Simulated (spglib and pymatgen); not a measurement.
Given:

```
CELL_PARAMETERS angstrom
     -3.60028     4.89466     2.81428
      3.60028    -4.89466     2.81428
      3.60028     4.89466    -2.81428
ATOMIC_POSITIONS crystal
  Pr 0.47157 0.72157 0.75000
  Pr 0.52843 0.27843 0.25000
  Si 0.12333 0.20236 0.92097
  Si 0.87667 0.79764 0.07903
  Si 0.78139 0.20236 0.57903
  Si 0.21861 0.79764 0.42097
  Ir 0.00000 0.00000 0.50000
  Ir 0.00000 0.50000 0.00000
  Ir 0.00000 0.72021 0.72021
  Ir 0.00000 0.27979 0.27979
  Ir 0.50000 0.27979 0.77979
  Ir 0.50000 0.72021 0.22021
```

Task: Find the space group, the conventional cell and the occupied Wyckoff positions.

Result: Orthorhombic, point group mmm, Pearson symbol oI24; the primitive cell holds 12 atoms. Sites, in one of the equivalent choices of origin:

Space group Imma (No. 74); a = 7.2006 Å, b = 9.7893 Å, c = 5.6286 Å, α = β = γ = 90.00°

| atom | site | symmetry | x | y | z |
|---|---|---|---|---|---|
| Pr | 4e | mm2 | 0.0000 | 0.2500 | 0.2784 |
| Si | 8h | m.. | 0.0000 | 0.5790 | 0.2024 |
| Ir | 4d | .2/m. | 0.2500 | 0.2500 | 0.7500 |
| Ir | 8f | 2.. | 0.2798 | 0.0000 | 0.0000 |

The structure is the DFT-relaxed one (GGA, GGA+U or r2SCAN) of Materials Project entry mp-1209310. By spglib and pymatgen, symprec 0.01 Å.
